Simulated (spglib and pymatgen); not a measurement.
# Zn$_{3}$(PS$_{4}$)$_{2}$: one structure

Space group P-4n2 (No. 118); a = b = 7.906 Å, c = 9.202 Å, α = β = γ = 90.00°

```tsv
atom	site	symmetry	x	y	z
Zn	4h	2..	0.5000	0.0000	0.0181
Zn	2b	-4..	0.0000	0.0000	0.5000
P	4g	..2	0.7434	0.2434	0.2500
S	8i	1	0.2477	0.5231	0.1384
S	8i	1	0.7643	0.0335	0.1254
```

Primitive lattice vectors (Å):
```
7.9056  0.0000  0.0000
0.0000  7.9056  0.0000
0.0000  0.0000  9.2019
```

Task: Compute the reciprocal basis b1, b2, b3 (a_i·b_j = 2π δ_ij).

Result: rows in 1/Å:
```
0.7948  0.0000  0.0000
0.0000  0.7948  0.0000
0.0000  0.0000  0.6828
```

Zone volume 0.4313 Å⁻³.

Task: Reduce the Γ-centred 4×4×4 Monkhorst–Pack mesh by symmetry and time reversal: how many points are left?

Result: 18 of 64.

The structure is the DFT-relaxed one (GGA, GGA+U or r2SCAN) of Materials Project entry mp-30311. By spglib and pymatgen, symprec 0.01 Å.
